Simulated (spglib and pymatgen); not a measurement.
Total pair distribution g(r) of the ideal crystal, all pairs weighted alike, broadened by a Gaussian of σ = 0.08 Å:

| r (Å) | g(r) |
|---|---|
| 2.3 | 0.00 |
| 2.4 | 0.02 |
| 2.5 | 0.49 |
| 2.6 | 2.29 |
| 2.7 | 2.24 |
| 2.8 | 0.46 |
| 2.9 | 0.02 |
| 3.0 | 0.00 |
| 3.1 | 0.16 |
| 3.2 | 2.26 |
| 3.3 | 6.80 |
| 3.4 | 4.29 |
| 3.5 | 0.57 |
| 3.6 | 0.02 |
| 3.7 | 0.00 |
| 3.8 | 0.05 |
| 3.9 | 0.54 |
| 4.0 | 1.21 |
| 4.1 | 0.57 |
| 4.2 | 0.06 |
| 4.3 | 0.00 |
| 4.4 | 0.15 |
| 4.5 | 1.40 |
| 4.6 | 2.81 |
| 4.7 | 1.88 |
| 4.8 | 1.78 |
| 4.9 | 0.79 |
| 5.0 | 0.08 |
| 5.1 | 0.03 |
| 5.2 | 0.29 |
| 5.3 | 0.69 |
| 5.4 | 0.35 |
| 5.5 | 0.29 |
| 5.6 | 1.65 |
| 5.7 | 2.25 |
| 5.8 | 0.65 |
| 5.9 | 0.20 |
| 6.0 | 1.57 |

Problem. To which candidate does the pair distribution belong?
A) YbCuBi, P6₃/mmc (No. 194), a = b = 4.5959 Å, c = 8.0104 Å, α = β = 90.00°, γ = 120.00°
B) YbCu4Ni, F-43m (No. 216), a = b = c = 6.8945 Å, α = β = γ = 90.00°
C) YbCu4Ag, F-43m (No. 216), a = b = c = 7.0942 Å, α = β = γ = 90.00°
D) YbCu4Pd, F-43m (No. 216), a = b = c = 6.9946 Å, α = β = γ = 90.00°

Solution. A, YbCuBi, P6₃/mmc (No. 194), a = b = 4.5959 Å, c = 8.0104 Å, α = β = 90.00°, γ = 120.00°

Other candidates: YbCu4Ag, DFT-relaxed, Materials Project mp-1077741; YbCu4Pd, DFT-relaxed, Materials Project mp-1077750; YbCu4Ni, DFT-relaxed, Materials Project mp-1077341.

Structure: Materials Project mp-22960, relaxed with DFT. Worked out with spglib and pymatgen to 0.01 Å.
